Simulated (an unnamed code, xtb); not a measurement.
Bond length: GFN2-xTB against B3LYP (VWN5) for 6 species with C–N bonds (Å; each level at its own relaxed geometries; xtb for GFN2-xTB; the unnamed code for the rest; where no basis is named, def2-TZVP; DFT functionals carry a dispersion term only where D3 is named).

```tsv
species	quantity	GFN2-xTB	PBE	B3LYP (VWN5)	GFN2-xTB − B3LYP (VWN5)
C2H6GaN (SMILES [H]/N=[CH]\[GaH][CH3]), singlet	mean C–N bond	1.257	1.283	1.274	-0.017
C2H8GaN (SMILES C[NH][GaH][CH3]), singlet	mean C–N bond	1.460	1.453	1.453	+0.007
C2H7NSi (SMILES [H]/N=C\[SiH2]C), singlet	mean C–N bond	1.259	1.283	1.274	-0.015
C2H4AlN, bonds 2 Al–C, 1 Al–H, 1 Al–N, 1 C–C, 3 C–H, 1 C–N (Cs), singlet	mean C–N bond	1.277	1.294	1.284	-0.006
CH9NSi2 (SMILES [SiH3]CN[SiH3]), singlet	mean C–N bond	1.451	1.465	1.465	-0.015
AlH3(NMe3), singlet	mean C–N bond	1.453	1.481	1.480	-0.028
```

Over these rows GFN2-xTB lies above B3LYP (VWN5) in 1 and below it in 5. Mean signed difference -0.012 Å (median -0.015), mean absolute 0.015 Å. Range: -0.028 (AlH3(NMe3), singlet) to +0.007 (C2H8GaN (SMILES C[NH][GaH][CH3]), singlet); nearest: C2H4AlN, bonds 2 Al–C, 1 Al–H, 1 Al–N, 1 C–C, 3 C–H, 1 C–N (Cs), singlet.

B3LYP (VWN5) is itself an approximate functional, so these are differences between two approximations. How the rows were picked: each rests on the lowest structure that B3LYP (VWN5) found for a species, here main-group singlets alone whose bonds of this kind lie within 0.06 Å of each other, and only if it has the bonds drawn (isomer and cluster sets apart). 9 such values of this class stand on points that pass the checks (modes over 15 cm⁻¹, clear bonding, no singlet with degenerate open orbitals and, where defined, T1 under 0.022 for singlets or 0.03 for open shells and <S²> within 0.1 of the pure value); species with a large T1 in CCSD(T) are not taken. For 6 of them GFN2-xTB reaches like points (same bonds, angles within 12°, torsions within 30°, angle sums at three-coordinate atoms within 8°) that pass too; the other 3 are left out, so the spread may be understated. All of them are shown. Differences are taken before rounding.

C2H6GaN (SMILES [H]/N=[CH]\[GaH][CH3]), singlet: The multiplicity was held at 1; other spin states were not compared, and one may lie lower.
